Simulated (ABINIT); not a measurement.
**Worked example: self-consistent single point of SiO2 (P4_2/mnm, 6 atoms in the cell) in ABINIT**

Method of the run: PBE, norm-conserving pseudopotentials (PseudoDojo nc-sr-05 PBE standard) (plane waves; ABINIT).

This input was run:

```
# SiO2, PseudoDojo nc-sr-05 PBE standard
pp_dirpath "./"
pseudos "Si.upf, O.upf"
acell 3*1.0
rprim
         7.9788356585    0.0000000000    0.0000000000
         0.0000000000    7.9788356585    0.0000000000
         0.0000000000    0.0000000000    5.0965289972
natom 6
ntypat 2
znucl 14 8
typat 1 1 2 2 2 2
xcart
         0.0000000000    0.0000000000    0.0000000000
         2.1111090000    2.1111090000    1.3484835000
         1.2919987080    1.2919987080    0.0000000000
         3.4031077080    0.8191102920    1.3484835000
         0.8191102920    3.4031077080    1.3484835000
         2.9302192920    2.9302192920    0.0000000000
      Angstrom
ecut 42
occopt 3
tsmear 0.00183747
nband 22
kptopt 1
ngkpt 5 5 8
nshiftk 1
shiftk 0 0 0
nstep 100
toldfe 1.0e-09
prtwf 0
prtden 0
```

Output, abridged:

```
 Symmetries : space group P4_2/m n m (#136); Bravais tP (primitive tetrag.)

 -outvars: echo values of preprocessed input variables --------
            acell      1.0000000000E+00  1.0000000000E+00  1.0000000000E+00 Bohr
             ecut      4.20000000E+01 Hartree
              ixc     -101130
         kptrlatt        5    0    0      0    5    0      0    0    8
          kptrlen      3.98941783E+01
            natom           6
            nband          22
            ngfft          48      48      30
             nkpt          30
            nstep         100
             nsym          16
           ntypat           2
           occopt           3
            rprim      7.9788356585E+00  0.0000000000E+00  0.0000000000E+00
                       0.0000000000E+00  7.9788356585E+00  0.0000000000E+00
                       0.0000000000E+00  0.0000000000E+00  5.0965289972E+00
          spgroup         136
           toldfe      1.00000000E-09 Hartree
           tsmear      1.83747000E-03 Hartree
            typat      1  1  2  2  2  2
             xred      1.0916427762E-09  1.0916427762E-09  1.0904575021E-09
                       5.0000000109E-01  5.0000000109E-01  5.0000000109E-01
                       3.0600000134E-01  3.0600000134E-01  1.0904575021E-09
                       8.0600000134E-01  1.9400000085E-01  5.0000000109E-01
                       1.9400000085E-01  8.0600000134E-01  5.0000000109E-01
                       6.9400000085E-01  6.9400000085E-01  1.0904575021E-09
            znucl       14.00000    8.00000

== DATASET  1 ==================================================================

 Real(R)+Recip(G) space primitive vectors, cartesian coordinates (Bohr,Bohr^-1):
 R(1)=  7.9788357  0.0000000  0.0000000  G(1)=  0.1253316  0.0000000  0.0000000
 R(2)=  0.0000000  7.9788357  0.0000000  G(2)=  0.0000000  0.1253316  0.0000000
 R(3)=  0.0000000  0.0000000  5.0965290  G(3)=  0.0000000  0.0000000  0.1962120
 Unit cell volume ucvol=  3.2445430E+02 bohr^3
 Angles (23,13,12)=  9.00000000E+01  9.00000000E+01  9.00000000E+01 degrees

 getcut: wavevector=  0.0000  0.0000  0.0000  ngfft=  48  48  30
         ecut(hartree)=     42.000   => boxcut(ratio)=   2.01770

12 -101130 2 -1 1510                          pspcod,pspxc,lmax,lloc,mmax
     nproj     2     2     2

12 -101130 2 -1 936                           pspcod,pspxc,lmax,lloc,mmax
     nproj     2     2     1

   1.39098431E+03                                ecore*ucvol(ha*bohr**3)

_setup2: Arith. and geom. avg. npw (full set) are    4217.855    4217.837

--- !BeginCycle
solver: {iscf: 7, nstep: 100, nline: 4, wfoptalg: 0, }
tolerances: {toldfe: 1.00E-09, }
...

     iter   Etot(hartree)      deltaE(h)  residm     vres2
 ETOT  1  -74.559244078149    -7.456E+01 9.335E-02 6.103E+02
 ETOT  2  -74.662349176396    -1.031E-01 1.261E-02 4.733E+02
 ETOT  3  -74.867061164089    -2.047E-01 8.375E-03 1.268E+00
 ETOT  4  -74.867750780923    -6.896E-04 2.975E-03 1.413E-02
 ETOT  5  -74.867752735383    -1.954E-06 5.174E-03 5.391E-04
 ETOT  6  -74.867752778151    -4.277E-08 3.369E-03 1.141E-05
 ETOT  7  -74.867752779785    -1.634E-09 2.032E-03 6.920E-07
 ETOT  8  -74.867752779932    -1.472E-10 1.093E-03 6.767E-09
 ETOT  9  -74.867752779932     4.547E-13 4.410E-04 3.208E-10

 At SCF step    9, etot is converged :
  for the second time, diff in etot=  4.547E-13 < toldfe=  1.000E-09

 Cartesian components of stress tensor (hartree/bohr^3)
  sigma(1 1)=  5.30611209E-06  sigma(3 2)=  0.00000000E+00
  sigma(2 2)=  5.30611209E-06  sigma(3 1)=  0.00000000E+00
  sigma(3 3)=  4.70803129E-05  sigma(2 1)=  0.00000000E+00

 ----iterations are completed or convergence reached----

 reduced coordinates (array xred) for    6 atoms
       0.000000001092      0.000000001092      0.000000001090
       0.500000001092      0.500000001092      0.500000001090
       0.306000001336      0.306000001336      0.000000001090
       0.806000001336      0.194000000847      0.500000001090
       0.194000000847      0.806000001336      0.500000001090
       0.694000000847      0.694000000847      0.000000001090
 cartesian forces (eV/Angstrom) at end:
    1     -0.00000000000000    -0.00000000000000    -0.00000000000000
    2     -0.00000000000000    -0.00000000000000    -0.00000000000000
    3      0.08918919614571     0.08918919614571    -0.00000000000000
    4      0.08918919614571    -0.08918919614571    -0.00000000000000
    5     -0.08918919614571     0.08918919614571    -0.00000000000000
    6     -0.08918919614571    -0.08918919614571    -0.00000000000000
 frms,max,avg= 5.9459464E-02 8.9189196E-02   0.000E+00  0.000E+00  0.000E+00 e/A
 length scales=  1.000000000000  1.000000000000  1.000000000000 bohr
              =  0.529177208590  0.529177208590  0.529177208590 angstroms
 Fermi (or HOMO) energy (hartree) =   0.34233   Average Vxc (hartree)=  -0.44260
 Eigenvalues (hartree) for nkpt=  30  k points:
 kpt#   1, nband= 22, wtk=  0.00500, kpt=  0.0000  0.0000  0.0000 (reduced coord)
  -0.57829   -0.45060   -0.45060   -0.44223   -0.15568    0.00716    0.00716    0.01753
   0.04308    0.05430    0.12384    0.12384    0.14491    0.20462    0.20462    0.23633
   0.42364    0.47887    0.54105    0.54105    0.64331    0.65564
      occupation numbers for kpt#   1
   2.00000    2.00000    2.00000    2.00000    2.00000    2.00000    2.00000    2.00000
   2.00000    2.00000    2.00000    2.00000    2.00000    2.00000    2.00000    2.00000
   0.00000    0.00000    0.00000    0.00000    0.00000    0.00000
 prteigrs : prtvol=0 or 1, do not print more k-points.

--- !EnergyTerms
comment             : Components of total free energy in Hartree
kinetic             :  4.90096164033071E+01
hartree             :  1.59499355051286E+01
xc                  : -2.02972952578255E+01
Ewald energy        : -6.32467109401231E+01
psp_core            :  4.28715013697069E+00
local_psp           : -5.06769556831850E+01
non_local_psp       : -9.89349294420441E+00
internal            : -7.48677527799316E+01
'-kT*entropy'       :  2.50879093996272E-15
total_energy        : -7.48677527799316E+01
total_energy_eV     : -2.03725515963030E+03
band_energy         : -2.25296173580873E+00
...

-Cartesian components of stress tensor (GPa)         [Pressure= -5.6579E-01 GPa]
- sigma(1 1)=  1.56111181E-01  sigma(3 2)=  0.00000000E+00
- sigma(2 2)=  1.56111181E-01  sigma(3 1)=  0.00000000E+00
- sigma(3 3)=  1.38515039E+00  sigma(2 1)=  0.00000000E+00

 Calculation completed.
```

The run converged in 9 iterations.

The starting cell has typed, rounded lattice constants, without a prior relaxation at this level. Its lattice was rescaled by a random factor within 2.5 % of one.

Cost on one core of a shared machine: roughly 2 min.
